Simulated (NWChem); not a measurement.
```
                  SMILES          formula       geometry optimised at
-  ---------------------  ---------------  --------------------------
A               Cl[Si]Br  SiBrCl, singlet  B3LYP/6-31G* (spherical d)
B      [OH][Ga]([OH])[F]          GaH2O2F               PBE0/def2-SVP
C          CN[Si@@H](F)O         CH6FNOSi               PBE0/def2-SVP
D  F[SiH2][C@H](F)[SiH3]         CH6F2Si2               PBE0/def2-SVP
```

### Question
Rank by dipole moment, lowest first, as NWChem gives it at Hartree-Fock/STO-3G. Flexible species stand in one conformer each, which need not be the lowest.

### Answer
C (0.23 D), B (1.21 D), D (1.52 D), A (2.95 D)
